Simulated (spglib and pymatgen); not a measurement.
This cell was written in a non-standard basis with a shifted origin.

```cif
data_Cu2Te2
_chemical_formula_sum 'Cu2 Te2'
_space_group_name_H-M_alt 'P 1'
_space_group_IT_number 1
_cell_length_a 3.23889
_cell_length_b 7.31303
_cell_length_c 5.14449
_cell_angle_alpha 90.000
_cell_angle_beta 50.981
_cell_angle_gamma 90.000
loop_
_space_group_symop_operation_xyz
  'x, y, z'
loop_
_atom_site_label
_atom_site_type_symbol
_atom_site_fract_x
_atom_site_fract_y
_atom_site_fract_z
_atom_site_occupancy
Cu1 Cu 0.46679 0.15442 0.44927 1
Cu2 Cu 0.46679 0.22524 0.94927 1
Te1 Te 0.96679 0.45160 0.44927 1
Te2 Te 0.96679 0.92806 0.94927 1
```

What is the symmetry of this crystal? Give space group, standard cell and sites.

Orthorhombic, point group mmm, Pearson symbol oP4; the primitive cell holds 4 atoms. Sites, in one of the equivalent choices of origin:

Space group Pmmn, origin choice 1 (No. 59); a = 3.2389 Å, b = 3.9969 Å, c = 7.3130 Å, α = 90.00°, β = 90.00°, γ = 90.00°

| atom | site | symmetry | x | y | z |
|---|---|---|---|---|---|
| Cu | 2b | mm2 | 0.0000 | 0.5000 | 0.4646 |
| Te | 2a | mm2 | 0.0000 | 0.0000 | 0.2382 |

The structure is the DFT-relaxed one (GGA, GGA+U or r2SCAN) of Materials Project entry mp-20826. Analysis: spglib and pymatgen, 0.01 Å.
